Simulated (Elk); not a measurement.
Elk run on NaI (I4mm, 2 atoms in the cell): self-consistent single point.

Method: LDA (PW92), all-electron FP-LAPW, Elk's shipped species files, APW+lo basis with extra local orbitals in Elk 10.2.4.

```
CELL_PARAMETERS angstrom
      0.00000     3.24471     3.24471
      3.24471     0.00000     3.24471
      3.24471     3.24471     0.00000
ATOMIC_POSITIONS crystal
  Na 0.00771 0.00771 0.99229
  I  0.50000 0.50000 0.50000
```

Reference input (self-consistent single point, DFT, LDA (PW92), all-electron FP-LAPW, Elk's shipped species files, APW+lo basis with extra local orbitals): rgkmax = 8; swidth = 0.000367493 Ha; ngridk = 3 3 3; gmaxvr = 16 1/bohr; nxlo = 2; lorbcnd = true; lmaxi = 2; maxscl = 100. This run's input differs from it in these lines:

```diff
@@ -4,3 +4,3 @@
 rgkmax
-  8.0
+  9.8
```

Output, abridged:

```
│ Self-consistent loop started │
│ Loop number : 1 │
 total energy                :     -7282.29967784
│ Loop number : 2 │
 total energy                :     -7282.20930026
RMS change in Kohn-Sham potential (target) :   0.7041991170E-01 (  0.1000000000E-05)
Absolute change in total energy (target)   :   0.9037758357E-01 (  0.1000000000E-03)
│ Loop number : 3 │
 total energy                :     -7281.31793845
RMS change in Kohn-Sham potential (target) :   0.6186453120E-01 (  0.1000000000E-05)
Absolute change in total energy (target)   :   0.9139562086     (  0.1000000000E-03)
│ Loop number : 4 │
   [... lines left out ...]
Absolute change in total energy (target)   :   0.7344921478E-03 (  0.1000000000E-03)
│ Loop number : 13 │
 total energy                :     -7275.09862792
RMS change in Kohn-Sham potential (target) :   0.9013210791E-07 (  0.1000000000E-05)
Absolute change in total energy (target)   :   0.1628358295E-03 (  0.1000000000E-03)
│ Loop number : 14 │
 total energy                :     -7275.09863462
RMS change in Kohn-Sham potential (target) :   0.1437840762E-07 (  0.1000000000E-05)
Absolute change in total energy (target)   :   0.3399968864E-04 (  0.1000000000E-03)
Convergence targets achieved

│ Loop number : 15 │

Energies :
 Fermi                       :     0.311268019494E-01
 total energy                :     -7275.09863498

Density of states at Fermi energy :   0.2722149301E-06
 (states/Hartree/unit cell)

Estimated indirect band gap :   0.1208140643
 from k-point      1 to k-point      1
Estimated direct band gap   :   0.1208140643
 at k-point      1

Charges :
 core                        :    38.00000000
 valence                     :    26.00000000
 interstitial                :    3.000947153
 muffin-tins (core leakage)
  species :    1 (Na)
   atom    1                 :    10.01417915     ( -0.8881784197E-15)
  species :    2 (I)
   atom    1                 :    50.98487370     (  0.2053875495E-03)
 total in muffin-tins        :    60.99905285
 total calculated charge     :    63.99581403
 total charge                :    64.00000000
 error                       :   0.4185972721E-02

│ Self-consistent loop stopped │
```

The run converged in 15 iterations. The count includes the last loop, which Elk runs after its targets are met. Against the reference run the free energy drops by 15.3 meV/atom and the gap on the mesh moves little (3.287 to 3.288 eV).

The starting cell has typed, rounded lattice constants, without a prior relaxation at this level. Its lattice was rescaled by up to half a per cent. One atom was moved a little off its site on purpose. Spin-orbit coupling is off. Values depend on the basis (sphere radii, cutoffs, local orbitals), which need not be converged.

Cost on one core of a shared machine: roughly 50 s.
